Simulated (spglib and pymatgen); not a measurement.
## TlSbO₃ in R-3

```cif
data_O18Sb6Tl6
_chemical_formula_sum 'Tl6 Sb6 O18'
_space_group_name_H-M_alt 'R-3 :H'
_space_group_IT_number 148
_space_group_name_Hall '-R 3'
_cell_length_a 5.33304
_cell_length_b 5.33304
_cell_length_c 21.73755
_cell_angle_alpha 90.000
_cell_angle_beta 90.000
_cell_angle_gamma 120.000
loop_
_atom_site_label
_atom_site_type_symbol
_atom_site_symmetry_multiplicity
_atom_site_Wyckoff_symbol
_atom_site_fract_x
_atom_site_fract_y
_atom_site_fract_z
_atom_site_occupancy
Tl1 Tl 6 c 0.00000 0.00000 0.37861 1
Sb1 Sb 6 c 0.00000 0.00000 0.16671 1
O1 O 18 f 0.33302 0.04782 0.11566 1
```

Question: Can this crystal be polar, piezoelectric or chiral, and how many independent tensor components has it?

Answer: 
```
Quantity                                                                                                              Value
------------------------  -------------------------------------------------------------------------------------------------
Point group                                                                                                              -3
Centre of inversion                                                                                                     yes
Chiral (Sohncke) group                                                                                                   no
Spontaneous polarisation                                                                                          forbidden
Dielectric tensor                                                                     2 independent; non-zero ε11, ε22, ε33
Piezoelectric tensor                                                                                               all zero
Elastic tensor            7 independent; non-zero C11, C12, C13, C14, C15, C22, C23, C24, C25, C33, C44, C46, C55, C56, C66
```

(Cartesian frame: a along x, b in the xy plane; Voigt indices.)

Coordinates from mp-30058 of the Materials Project (computed, not measured). Worked out with spglib and pymatgen to 0.01 Å.
